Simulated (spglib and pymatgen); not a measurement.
```cif
data_Cd16Co16La64
_chemical_formula_sum 'La64 Cd16 Co16'
_space_group_name_H-M_alt 'F-43m'
_space_group_IT_number 216
_space_group_name_Hall 'F -4 2 3'
_cell_length_a 14.06624
_cell_length_b 14.06624
_cell_length_c 14.06624
_cell_angle_alpha 90.000
_cell_angle_beta 90.000
_cell_angle_gamma 90.000
loop_
_atom_site_label
_atom_site_type_symbol
_atom_site_symmetry_multiplicity
_atom_site_Wyckoff_symbol
_atom_site_fract_x
_atom_site_fract_y
_atom_site_fract_z
_atom_site_occupancy
La1 La 24 g 0.05878 0.25000 0.25000 1
La2 La 24 f 0.00000 0.00000 0.31070 1
La3 La 16 e 0.84525 0.84525 0.84525 1
Cd1 Cd 16 e 0.07775 0.07775 0.07775 1
Co1 Co 16 e 0.63974 0.63974 0.63974 1
```

Question: Compute the powder pattern for Mo Kα radiation (λ = 0.71073 Å).

Answer: Simulated powder pattern, Mo Kα, λ = 0.71073 Å (kinematic, ideal powder, no thermal factors, no anomalous dispersion; the 30 strongest lines at most, above 1 %, up to 2θ = 45°):

```csv
2θ (°),I/Imax (%),hkl
12.64,29,(331)
14.22,60,(422)
15.09,100,(511)+(333)
16.43,28,(440)
17.19,7.0,(531)
19.07,4.3,(533)
20.16,2.9,(444)
20.79,7.5,(711)+(551)
22.38,8.0,(731)+(553)
23.87,14,(733)
24.76,59,(660)+(822)
25.28,15,(555)+(751)
26.61,3.0,(911)+(753)
27.89,3.9,(931)
28.66,3.0,(844)
29.12,19,(933)+(755)
29.86,8.2,(10 2 0)+(862)
30.30,9.0,(951)+(773)
32.13,2.9,(10 4 2)
34.66,7.4,(973)+(11 3 3)
35.30,11,(884)+(12 0 0)
35.67,17,(11 5 1)+(777)
36.30,15,(10 6 4)+(12 2 2)
38.23,3.1,(10 8 2)
38.58,5.6,(11 7 1)+(11 5 5)
39.51,3.0,(13 3 1)+(977)
40.42,7.3,(13 3 3)+(995)
41.87,5.6,(10 10 0)+(10 8 6)
43.59,6.5,(12 6 6)+(14 4 2)
44.75,4.9,(13 7 3)+(11 9 5)
```

Coordinates from mp-581510 of the Materials Project (computed, not measured). (spglib and pymatgen; tolerance 0.01 Å.)
